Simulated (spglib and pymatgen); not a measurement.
An unreduced description of a crystal follows.

```cif
data_Rb2Te12
_chemical_formula_sum 'Rb2 Te12'
_space_group_name_H-M_alt 'P 1'
_space_group_IT_number 1
_cell_length_a 12.62211
_cell_length_b 7.03055
_cell_length_c 7.52146
_cell_angle_alpha 122.338
_cell_angle_beta 90.000
_cell_angle_gamma 106.959
loop_
_space_group_symop_operation_xyz
  'x, y, z'
loop_
_atom_site_label
_atom_site_type_symbol
_atom_site_fract_x
_atom_site_fract_y
_atom_site_fract_z
_atom_site_occupancy
Rb1 Rb 0.71766 0.99007 0.11863 1
Rb2 Rb 0.21766 0.99007 0.38101 1
Te1 Te 0.56123 0.36155 0.97886 1
Te2 Te 0.61521 0.56045 0.52039 1
Te3 Te 0.32011 0.41969 0.97925 1
Te4 Te 0.82011 0.41969 0.95001 1
Te5 Te 0.11521 0.56045 0.54963 1
Te6 Te 0.53097 0.15837 0.53648 1
Te7 Te 0.06123 0.36155 0.89226 1
Te8 Te 0.90435 0.82177 0.36818 1
Te9 Te 0.40435 0.82177 0.96316 1
Te10 Te 0.03097 0.15837 0.13146 1
Te11 Te 0.37409 0.61859 0.52078 1
Te12 Te 0.87409 0.61859 0.60738 1
```

### Question
Reduce this cell to its standard setting and name the space group.

### Answer
Monoclinic, point group 2/m, Pearson symbol mS28; the primitive cell holds 14 atoms. Sites, in one of the equivalent choices of origin:

Space group C2/c (No. 15); a = 11.880 Å, b = 7.521 Å, c = 12.622 Å, α = γ = 90.00°, β = 110.20°

| atom | site | symmetry | x | y | z |
|---|---|---|---|---|---|
| Rb | 4e | 2 | 0.0000 | 0.6312 | 0.2500 |
| Te | 8f | 1 | 0.2148 | 0.0146 | 0.3525 |
| Te | 8f | 1 | 0.1857 | 0.0433 | 0.5936 |
| Te | 8f | 1 | 0.0842 | 0.2975 | 0.0633 |

The structure is the DFT-relaxed one (GGA, GGA+U or r2SCAN) of Materials Project entry mp-28878. By spglib and pymatgen, symprec 0.01 Å.
